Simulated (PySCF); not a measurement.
Gas-phase reaction: 2 GaBr3 + 3 CH4 + Ga(CH3)3 = 3 GaH(CH3)2 + 3 Br2

Energies from PySCF, thermal terms from the rigid-rotor harmonic-oscillator model, ideal gas at 1 bar. † marks an energy on the PBE0/def2-TZVP geometry and frequencies; other levels use their own. MP2 and CCSD(T) freeze the core. 6-31G* has spherical d functions here. All species are closed-shell singlets. Br, Ga: all electrons, no relativistic terms. Methyl groups turn as free rotors in Ga(CH3)3, GaH(CH3)2. GaH(CH3)2: computed as isolated molecules; such fragments, hydroxides, amides, oligomers or adducts are transient or little studied in the gas. MP2 isn't extrapolated to the basis-set limit; its ΔH°(298 K) is 1179.6 kJ in def2-SVP and 1129.8 kJ in def2-TZVPP. CCSD(T) isn't extrapolated to the basis-set limit. The harmonic model lacks anharmonicity and excited electronic states, which grow with temperature; levels with a mode under 35 cm⁻¹ are left out. Soft modes under 120 cm⁻¹ make the harmonic entropy rough for GaBr3.

| level | ΔE electronic, kJ | ΔH°(298 K), kJ | ΔS°(298 K), J/K | ΔG°(1400 K), kJ |
|---|---|---|---|---|
| BLYP/def2-TZVP† | 1029 | 990 | 59 | 896 |
| CCSD(T)/def2-SVP† | 1171 | 1131 | 59 | 1038 |
| HF/6-31G* | 1201 | 1157 | 59 | 1065 |
| MP2/def2-TZVPP† | 1169 | 1130 | 59 | 1036 |
| PBE/def2-TZVP† | 1045 | 1005 | 59 | 911 |
| PBE0/def2-QZVP† | 1080 | 1040 | 59 | 947 |
ΔH° is lowest at BLYP/def2-TZVP† and highest at HF/6-31G*. No reference value is set beside these.
